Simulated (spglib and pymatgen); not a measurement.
```cif
data_Fe12Rh4
_chemical_formula_sum 'Fe12 Rh4'
_space_group_name_H-M_alt 'Fm-3m'
_space_group_IT_number 225
_space_group_name_Hall '-F 4 2 3'
_cell_length_a 5.86081
_cell_length_b 5.86081
_cell_length_c 5.86081
_cell_angle_alpha 90.000
_cell_angle_beta 90.000
_cell_angle_gamma 90.000
loop_
_atom_site_label
_atom_site_type_symbol
_atom_site_symmetry_multiplicity
_atom_site_Wyckoff_symbol
_atom_site_fract_x
_atom_site_fract_y
_atom_site_fract_z
_atom_site_occupancy
Fe1 Fe 8 c 0.25000 0.25000 0.25000 1
Fe2 Fe 4 a 0.00000 0.00000 0.00000 1
Rh1 Rh 4 b 0.50000 0.50000 0.50000 1
```

Q: What layers does a cut along (111) meet, and what is the surface unit cell?

A: Surface mesh 4.144 Å × 4.144 Å, angle 120.0°, area 14.87 Å². The stacking repeats (up to a lateral shift) every 3.384 Å. Layers (atoms within 0.1 Å grouped), per mesh:

```
layer  height (Å)  atoms  gap to next (Å)
-----  ----------  -----  ---------------
1            0.00     Rh             0.85
2            0.85     Fe             0.85
3            1.69     Fe             0.85
4            2.54     Fe             0.85
```

Coordinates from mp-1184364 of the Materials Project (computed, not measured). Worked out with spglib and pymatgen to 0.01 Å.
